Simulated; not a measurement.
A thermal frame of Ta (bcc), cell Ta54, with the crystal as the starting point [in the run: it stayed crystalline; mean temperature 1651 K (target 1640 K); density 15.78 g/cm³, volume +6 % from the start crystal's; mean pressure -0.6 GPa against a target of 0], from MD with PBE at 1640 K. These are PBE (plane waves, PAW) values and carry that method's errors.

- plane-wave cutoff: 420 eV
- k-points: one point, (1/4, 1/4, 1/4)
- Fermi-Dirac width: 0.141 eV
- spin: not polarised; no spin-orbit coupling

A check of the k-sampling: on the last frame of the same run a denser mesh moved the PBE forces by 0.070 eV/Å rms, the static pressure by 0.23 GPa and the free energy by 3 meV/atom.

```xyz
54
Lattice="10.0931 0.0000 0.0000 0.0000 10.0931 0.0000 0.0000 0.0000 10.0931" Properties=species:S:1:pos:R:3 pbc="T T T"
Ta    -0.2472    -0.0074    -0.3411
Ta     1.2653     1.7831     1.4399
Ta    -0.4009     0.2298     2.9915
Ta     1.5305     1.8679     4.7974
Ta    -0.1207     0.0346     6.1815
Ta     1.5725     1.6080     8.2009
Ta    -0.1741     3.4676    -0.5754
Ta     1.4490     5.1861     1.2066
Ta    -0.4074     3.2836     3.0987
Ta     1.3494     5.1094     4.4885
Ta    -0.2768     3.4577     6.4019
Ta     1.4472     4.9572     8.1439
Ta    -0.4696     6.7828    -0.5845
Ta     1.5446     8.3816     1.2197
Ta    -0.2604     6.6114     2.7615
Ta     1.3399     8.1774     4.6875
Ta    -0.1887     6.8143     6.2728
Ta     1.3491     8.3434     8.1367
Ta     3.0099     0.0085    -0.2765
Ta     4.7014     1.6633     1.4248
Ta     2.9072    -0.0113     2.9378
Ta     4.9227     1.8681     4.6767
Ta     3.1246     0.0902     6.4849
Ta     4.6861     1.8662     8.1281
Ta     3.0926     3.2313    -0.2871
Ta     4.7262     5.1902     1.4235
Ta     2.8982     3.2561     3.0978
Ta     4.6302     5.1695     4.6952
Ta     3.4231     3.3881     6.4639
Ta     4.8298     5.1492     8.1624
Ta     3.3492     6.8883    -0.4945
Ta     4.8541     8.5244     1.4945
Ta     2.9588     6.6789     2.9622
Ta     4.7320     8.3772     4.7965
Ta     2.9566     6.6858     6.3938
Ta     4.9166     8.4566     7.9704
Ta     6.5619    -0.0849    -0.1314
Ta     8.0432     1.7080     1.7014
Ta     6.3267    -0.0531     3.1838
Ta     8.0531     1.7455     4.8605
Ta     6.4377     0.2117     6.4104
Ta     8.2482     1.7358     8.4549
Ta     6.5409     3.4129    -0.2464
Ta     8.1350     5.0299     1.0769
Ta     6.3296     3.4331     2.8620
Ta     7.8748     5.1248     4.5506
Ta     6.5350     3.4010     6.6058
Ta     8.2404     5.1281     7.7952
Ta     6.6665     6.8531    -0.4999
Ta     8.1226     8.7094     1.3413
Ta     6.4877     6.9893     3.1129
Ta     8.4875     8.3385     4.7112
Ta     6.3258     6.8200     6.3652
Ta     8.1430     8.3537     7.5433
```

Q: Give the forces on all atoms (eV/Å), the static pressure (no kinetic part).

A: 
```tsv
atom	Fx Fy Fz
Ta1	0.194 -0.126 0.476
Ta2	0.588 -0.920 -1.128
Ta3	1.882 -1.661 1.482
Ta4	-1.333 -1.325 0.275
Ta5	0.225 0.592 1.567
Ta6	-1.457 0.761 -1.296
Ta7	-0.191 -0.458 1.873
Ta8	-0.317 -1.275 -0.414
Ta9	0.612 1.985 0.190
Ta10	0.007 -0.877 1.398
Ta11	0.382 -0.759 -0.337
Ta12	0.715 1.360 -1.319
Ta13	1.043 0.019 0.975
Ta14	-1.632 -0.168 0.124
Ta15	-0.917 0.842 0.264
Ta16	0.987 2.060 -1.466
Ta17	0.081 -2.712 0.322
Ta18	0.771 0.924 -1.043
Ta19	1.275 0.027 0.040
Ta20	-0.143 -0.095 0.145
Ta21	1.064 0.571 1.370
Ta22	-1.423 -0.837 0.836
Ta23	0.226 -0.651 -0.629
Ta24	1.932 -2.032 1.155
Ta25	0.113 1.764 0.608
Ta26	0.193 -0.402 -0.909
Ta27	1.929 1.599 -1.139
Ta28	0.934 -0.469 -0.463
Ta29	-2.443 0.803 -0.778
Ta30	0.237 -0.613 -0.411
Ta31	-1.268 -0.662 1.409
Ta32	-1.095 -0.815 -1.210
Ta33	1.403 1.044 0.264
Ta34	-1.259 0.874 -0.332
Ta35	1.148 -0.066 0.659
Ta36	-0.667 0.748 0.521
Ta37	-1.250 1.619 -1.796
Ta38	-0.635 0.068 -3.262
Ta39	1.119 0.946 0.128
Ta40	0.284 0.207 -0.801
Ta41	0.153 -0.700 0.306
Ta42	-0.872 -0.542 -2.778
Ta43	-1.205 -0.085 -0.265
Ta44	0.170 0.716 1.923
Ta45	0.186 0.502 1.026
Ta46	1.423 -0.111 0.715
Ta47	-0.595 0.219 -0.654
Ta48	-0.668 0.136 1.471
Ta49	-1.043 0.145 0.488
Ta50	0.831 -2.628 0.893
Ta51	-0.131 -1.224 -0.924
Ta52	-2.491 1.232 -1.568
Ta53	0.721 -1.399 -1.125
Ta54	0.207 1.850 3.148
```
- static pressure (no kinetic part) = -2.62 GPa
